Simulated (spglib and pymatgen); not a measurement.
An unreduced description of a crystal follows.

```
CELL_PARAMETERS angstrom
     -0.64859     4.02205     0.31940
    -15.52806    -3.34456    10.58454
     20.13278     3.54560    -3.76565
ATOMIC_POSITIONS crystal
  Ca 0.34395 0.92861 0.23933
  Ca 0.84395 0.73801 0.23103
  Ca 0.84395 0.11001 0.23273
  Ca 0.34395 0.06401 0.73933
  Ca 0.34395 0.54741 0.22273
  Ca 0.84395 0.60661 0.72933
  Ca 0.34395 0.41201 0.72273
  Ca 0.84395 0.86941 0.73273
  Ca 0.84395 0.23801 0.73103
  Ca 0.84395 0.36601 0.22933
  P  0.84395 0.86121 0.48103
  P  0.84395 0.24261 0.98103
  P  0.84395 0.61481 0.98103
  P  0.34395 0.56331 0.48103
  P  0.34395 0.43011 0.98103
  P  0.84395 0.73031 0.98103
  P  0.34395 0.04591 0.48103
  P  0.84395 0.23341 0.48103
  P  0.34395 0.41621 0.48103
  P  0.34395 0.91271 0.98103
  P  0.84395 0.74571 0.48103
  P  0.34395 0.05981 0.98103
  Pd 0.84395 0.36741 0.98103
  Pd 0.34395 0.78941 0.98103
  Pd 0.34395 0.68661 0.48103
  Pd 0.34395 0.23801 0.23103
  Pd 0.34395 0.92051 0.48103
  Pd 0.34395 0.29451 0.48103
  Pd 0.84395 0.98671 0.98103
  Pd 0.34395 0.55551 0.98103
  Pd 0.84395 0.48931 0.48103
  Pd 0.34395 0.18151 0.98103
  Pd 0.84395 0.10861 0.48103
  Pd 0.34395 0.73801 0.73103
```

What is the symmetry of this crystal? Give space group, standard cell and sites.

Orthorhombic, point group mmm, Pearson symbol oP34; the primitive cell holds 34 atoms. Sites, in one of the equivalent choices of origin:

Space group Pmma (No. 51); a = 8.230 Å, b = 4.087 Å, c = 19.088 Å, α = β = γ = 90.00°

```json
[
 {"atom": "Ca", "site": "4j", "symmetry": ".m.", "x": "0.0083", "y": "0.5000", "z": "0.6823"},
 {"atom": "Ca", "site": "4i", "symmetry": ".m.", "x": "0.5017", "y": "0.0000", "z": "0.1297"},
 {"atom": "Ca", "site": "2c", "symmetry": ".2/m.", "x": "0.0000", "y": "0.0000", "z": "0.5000"},
 {"atom": "P", "site": "2f", "symmetry": "mm2", "x": "0.2500", "y": "0.5000", "z": "0.5579"},
 {"atom": "P", "site": "2e", "symmetry": "mm2", "x": "0.2500", "y": "0.0000", "z": "0.2577"},
 {"atom": "P", "site": "2f", "symmetry": "mm2", "x": "0.2500", "y": "0.5000", "z": "0.0753"},
 {"atom": "P", "site": "2e", "symmetry": "mm2", "x": "0.2500", "y": "0.0000", "z": "0.7454"},
 {"atom": "P", "site": "2f", "symmetry": "mm2", "x": "0.7500", "y": "0.5000", "z": "0.0718"},
 {"atom": "P", "site": "2e", "symmetry": "mm2", "x": "0.2500", "y": "0.0000", "z": "0.3732"},
 {"atom": "Pd", "site": "2e", "symmetry": "mm2", "x": "0.2500", "y": "0.0000", "z": "0.6206"},
 {"atom": "Pd", "site": "2f", "symmetry": "mm2", "x": "0.7500", "y": "0.5000", "z": "0.1935"},
 {"atom": "Pd", "site": "2f", "symmetry": "mm2", "x": "0.2500", "y": "0.5000", "z": "0.4325"},
 {"atom": "Pd", "site": "2f", "symmetry": "mm2", "x": "0.2500", "y": "0.5000", "z": "0.1986"},
 {"atom": "Pd", "site": "2e", "symmetry": "mm2", "x": "0.2500", "y": "0.0000", "z": "0.0013"},
 {"atom": "Pd", "site": "2b", "symmetry": ".2/m.", "x": "0.0000", "y": "0.5000", "z": "0.0000"}
]
```

Structure: Materials Project mp-667294, relaxed with DFT. By spglib and pymatgen, symprec 0.01 Å.
